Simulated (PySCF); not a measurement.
Gas-phase reaction: 2 O3 ⇌ 3 O2

Method: PySCF energies plus ideal-gas RRHO corrections (1 bar). The comparison is the NASA 1993 polynomial table, which mixes measured and estimated data. After a fit of one offset per element over all species, the range-separated, M06-2X, PBE0/def2-QZVP and CCSD(T)/def2-TZVPP enthalpies, where run, lie to one side of the table for O3 (+19 kJ/mol): a fault of the table's entry, another state or a shared error of the levels is possible; this was not checked at source. † marks an energy on the PBE0/def2-TZVP geometry and frequencies; other levels use their own. CCSD(T) freezes the core. Open shells (unrestricted): O2 (multiplicity 3); the rest are closed-shell singlets. CCSD(T) isn't extrapolated to the basis-set limit. Strong static correlation: O3. Warning, large T1 diagnostic: O3 (CCSD(T)/def2-SVP†, CCSD(T)/def2-TZVPP†).

Levels: a) CCSD(T)/def2-TZVPP†; b) CCSD(T)/def2-SVP†; c) PBE0/def2-TZVP; d) PBE0/def2-SVP†; e) PBE/def2-TZVP†.

Q: Order the levels by the distance of their ΔH°(298 K) from the table for this reaction, closest first.

A: e (+13 kJ), a (-47 kJ), b (-103 kJ), c (-113 kJ), d (-141 kJ)

The table gives -284 kJ. The order holds for this reaction alone, and for the 1993 entries, some of which have been revised since.
